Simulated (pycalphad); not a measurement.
# Phase fractions of Ti-46.2Fe (at.%)

Source of the numbers: pycalphad with the COST 507 light-alloy database (1999); pressure 1 atm. The data set is of 1999 and partly superseded. Phase fractions are per mole of atoms. Kinetics are ignored, which matters at the lower temperatures.

```
T (K)  liquid   FETI    bcc    hcp
-----  ------  -----  -----  -----
1625    1.000      -      -      -
1550    0.429  0.571      -      -
1475    0.259  0.741      -      -
1400    0.202  0.798      -      -
1325        -  0.863  0.137      -
1250        -  0.871  0.129      -
1175        -  0.878  0.122      -
1100        -  0.884  0.116      -
1025        -  0.889  0.111      -
950         -  0.894  0.106      -
875         -  0.898  0.102      -
800         -  0.924      -  0.076
725         -  0.924      -  0.076
650         -  0.924      -  0.076
575         -  0.924      -  0.076
500         -  0.924      -  0.076
```

Database names, with the compositions (at.%) that they take in these runs: FETI: Ti 50 Fe 50.
